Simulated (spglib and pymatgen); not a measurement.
An unreduced description of a crystal follows.

```
Zr(MnSn)6
1.0
   -2.79674     4.84410    -9.13370
   -8.39022     4.84410     9.13370
    0.00000     0.00000     9.13370
Mn Sn Zr
6 6 1
Direct
  0.44636   0.62516   0.46440
  0.94636   0.12516   0.97184
  0.44636   0.12516   0.96440
  0.44636   0.12516   0.47184
  0.44636   0.62516   0.97184
  0.94636   0.12516   0.46440
  0.94636   0.95849   0.88478
  0.94636   0.29183   0.55145
  0.94636   0.29183   0.05145
  0.94636   0.62516   0.38889
  0.94636   0.95849   0.38478
  0.94636   0.62516   0.04735
  0.94636   0.62516   0.71812
```

**Question.** Find the space group, the conventional cell and the occupied Wyckoff positions.

**Answer.** Hexagonal, point group 6/mmm, Pearson symbol hP13; the primitive cell holds 13 atoms. Sites, in one of the equivalent choices of origin:

Space group P6/mmm (No. 191); a = b = 5.593 Å, c = 9.134 Å, α = β = 90.00°, γ = 120.00°

```csv
atom,site,symmetry,x,y,z
Zr,1a,6/mmm,0.0000,0.0000,0.0000
Mn,6i,2mm,0.5000,0.5000,0.2463
Sn,2c,-6m2,0.3333,0.6667,0.0000
Sn,2d,-6m2,0.3333,0.6667,0.5000
Sn,2e,6mm,0.0000,0.0000,0.3292
```

Coordinates from mp-768613 of the Materials Project (computed, not measured). (spglib and pymatgen; tolerance 0.01 Å.)
